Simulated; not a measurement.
# Moving the knobs of a GW run on BaSrCeTiO6 (F-43m)

Aim: change settings of a G0W0 run on BaSrCeTiO6 (F-43m) and see what moves.

Program: an electronic-structure code. Level of theory: G0W0 on PBE, plane waves, PAW; PAW set soft_1. Results are calculated unless marked as measured.

Report form: the programs' logs are mostly left out.

In doubt: one-shot GW on d or f shells is unsure, so the values of those runs are not to be relied on.

### Step 1. The structure

The structure is cubic, space group F-43m (No. 216). Conventional cell: a = 8.429 Å, b = 8.429 Å, c = 8.429 Å, α = 90.00°, β = 90.00°, γ = 90.00°. Nearest to Ba lie 12 O at 2.98 Å. Sr has 12 O at 2.98 Å nearest. Nearest to Ce lie 6 O at 2.23 Å. Ti has 6 O at 1.99 Å nearest. Nearest to O lie 1 Ti at 1.99 Å and 1 Ce at 2.23 Å and 2 Sr at 2.98 Å and 2 Ba at 2.98 Å. Farther neighbours and most contacts between anions are not listed.

The cell and positions are those that the Materials Project relaxed with its own functionals (PBE, PBE+U or r2SCAN), kept fixed. Spin-orbit coupling is left out unless a step names it.

### Step 2. The base run: 2×2×2 mesh, 381 empty bands, screening to 108 eV, PAW set soft_1 files

G0W0 replaces the xc potential by the self-energy, built once from these orbitals. Only a window of levels is corrected, while the sums run over the empty bands that the input names. This step takes PAW set soft_1 files.

Input file input.yaml:

```yaml
crystal:
  lattice:
    - [0.0, 4.21455914, 4.21455914]
    - [4.21455914, 0.0, 4.21455914]
    - [4.21455914, 4.21455914, 0.0]
  atoms:
    - { symbol: Ba, position: [0.25, 0.25, 0.25] }
    - { symbol: Sr, position: [0.75, 0.75, 0.75] }
    - { symbol: Ce, position: [0.0, 0.0, 0.0] }
    - { symbol: Ti, position: [0.5, 0.5, 0.5] }
    - { symbol: O, position: [0.73552437, 0.26447563, 0.26447563] }
    - { symbol: O, position: [0.26447563, 0.73552437, 0.73552437] }
    - { symbol: O, position: [0.73552437, 0.73552437, 0.26447563] }
    - { symbol: O, position: [0.26447563, 0.26447563, 0.73552437] }
    - { symbol: O, position: [0.26447563, 0.73552437, 0.26447563] }
    - { symbol: O, position: [0.73552437, 0.26447563, 0.73552437] }
kpoints:
  mp_grid: { grid: [2, 2, 2] }
hamiltonian:
  xc: pbe
  pseudopotentials: { kind: paw, paw: { folder: soft_1 } }
scf:
  occupations: { method: fixed }
gw:
  n_empty_bands: 381
  ecut_chi: 108
  qp_bands: [v3, c3]
  qp_kpoints: band_edges
  screening: { model: contour_deformation }
```

The run is started by

```
$ dft run input.yaml --threads 2 --pin off --max-ram 92160MiB --backend cuda --events-out ev --progress --plain --runs-dir out --devices 1 --max-vram 13GiB
```

It took 11 s on 1 × NVIDIA H100 80GB HBM3 (shared by 6 runs) with 2 threads of AMD EPYC 7R13 (Zen 3), shared host; peak memory 1.3 GiB; 10 s of CPU time.

This step gave:

```
bands summed                                 : 421
RPA ε∞ on this mesh (eigenvalues)            : 5.797, 5.797, 5.797
plane waves in the screening matrix          : 387
q-points in the mesh                         : 8
G0W0 gap on the mesh                         : 4.514 eV
k of the valence top                         : 0, 0, 0
k of the conduction bottom                   : 0, 0, 0
starting gap on the mesh                     : 2.195 eV
Z at the valence top                         : 0.7108
Z at the conduction bottom                   : 0.5772
least direct G0W0 gap on the computed points : 4.514 eV
```

The gap on the mesh goes from 2.20 eV to 4.51 eV, a correction of +2.32 eV. The program marks an edge row as in doubt. Between the two edge states, bare exchange in place of the xc potential would open the gap by 19.88 eV, and correlation takes back 17.56 eV.

### Step 3. Variant: wider window of levels

input.yaml, as its differences from that of step 2:

```diff
@@ -24,6 +24,6 @@
 gw:
-  n_empty_bands: 381
-  ecut_chi: 108
-  qp_bands: [v3, c3]
-  qp_kpoints: band_edges
+  n_empty_bands: 339
+  ecut_chi: 100
+  qp_bands: [v8, c4]
+  qp_kpoints: [[0, 0, 0]]
   screening: { model: contour_deformation }
```

Elapsed: 15 s, on 1 × NVIDIA H100 80GB HBM3 (shared by 6 runs) with 2 threads; peak memory 1.2 GiB.

Absolute levels on the run's own zero. QP, by row:

```
k index  band  KS (eV)  Sigma_x (eV)  Sigma_c (eV)  Vxc (eV)       Z  QP linearised (eV)  QP (eV)  source                        doubts
      0    33    7.901        -24.62         4.697    -19.67  0.6957               7.647    7.649    root                              
      0    34    7.901        -24.62         4.697    -19.67  0.6957               7.647    7.649    root                              
      0    35    8.447        -26.85         3.812    -23.17  0.7069               8.582    8.582    root                              
      0    36    8.447        -26.85         3.812    -23.17  0.7069               8.582    8.582    root                              
      0    37    8.447        -26.85         3.812    -23.17  0.7069               8.582    8.582    root                              
      0    38     8.98        -25.52         4.825    -20.46  0.7117               8.749     8.75    root                              
      0    39     8.98        -25.52         4.825    -20.46  0.7117               8.749     8.75    root                              
      0    40     8.98        -25.52         4.825    -20.46  0.7117               8.749     8.75    root                              
      0    41    11.18        -22.39        -12.74    -37.21  0.5788               13.71    13.26    root  z_under_floor,energies_apart
      0    42    11.51        -23.47        -12.07    -37.61  0.5779               14.01    13.58    root  z_under_floor,energies_apart
      0    43    11.51        -23.47        -12.07    -37.61  0.5779               14.01    13.58    root  z_under_floor,energies_apart
      0    44    11.51        -23.47        -12.07    -37.61  0.5779               14.01    13.58    root  z_under_floor,energies_apart
```

Against the base:

```csv
setting,base,variant
empty bands,381,339
screening cutoff (eV),108,100
levels asked,v3 to c3,v8 to c4
points asked,band edges,"[[0, 0, 0]]"
```

### Step 4. Variant: guard bands

input.yaml, as its differences from that of step 3:

```diff
@@ -24,6 +24,7 @@
 gw:
-  n_empty_bands: 339
-  ecut_chi: 100
-  qp_bands: [v8, c4]
-  qp_kpoints: [[0, 0, 0]]
+  n_empty_bands: 243
+  ecut_chi: 80
+  qp_bands: [v3, c3]
+  qp_kpoints: band_edges
   screening: { model: contour_deformation }
+  n_guard_bands: 12
```

Run time: 7.3 s. Hardware: 1 × NVIDIA H100 80GB HBM3 (shared by 6 runs) with 2 threads; peak memory 1.2 GiB.

The G0W0 gap on the mesh is 4.677 eV.

Against the base:

```
              setting  base  variant
          empty bands   381      243
screening cutoff (eV)   108       80
        n guard bands     -       12
```

```csv
quantity,variant,base
starting gap on the mesh,2.195,2.195
G0W0 gap on the mesh,4.677,4.514
least direct G0W0 gap on the computed points,4.677,4.514
Z at the valence top,0.714,0.711
Z at the conduction bottom,0.583,0.577
```

### Step 5. Results

- base: 4.51 eV, 11 s
- wider window of levels: direct gap at the listed points 4.51 eV, 15 s
- guard bands: 4.68 eV, 7.3 s

In words: Wider window of levels: only the listed points were computed; the least direct gap there is 4.51 eV, with empty bands, screening cutoff, levels asked and points asked changed against the base. Guard bands: the gap moves by +0.16 eV. The variant differs from the base in empty bands, screening cutoff and n guard bands together, so the change can't be laid to one of them. All runs here use a coarse mesh and modest cutoffs; they test settings and are not final values. The 2×2×2 mesh is coarse for this cell (its supercell is 12 Å along the shortest edge). The RPA ε∞ on it, from the PBE start, is 5.80; such meshes misread the long-range screening, most where the gap is narrow. Empty 4f levels lie among the conduction bands. Their place in the start is unsure; it enters the screening, and the edge itself where they lie low. The runs have no spin polarisation. For a closed low-spin shell that is the natural state; where a d or f shell is open it is a constraint, and the gap is then not the crystal's own. The compound holds f electrons or empty f levels, where one-shot G0W0 is unsure. The many-body steps are scalar-relativistic: spin-orbit coupling is not in them. The program marks a band-edge row as in doubt, so the gap is less sure than its digits.

[Paths, hosts, dates, memory and timing lines, banners, echoed tables and standing remarks are left out of the program output.]

[Logs are printed without paths, hosts, clocks, repeated set-up lines and the standing remarks that a program may print on its own settings, such as how far it seeks lower states.]

[Runs of the session that timed out or met a known fault of the program may be left out.]

[Cells called generated may have been cut or substituted from an entry of the Crystallography Open Database or the Materials Project.]

[Hosts, paths, dates, database ids (printed as entryN), source tags and the programs' standing remarks are cut or masked in the printed files.]
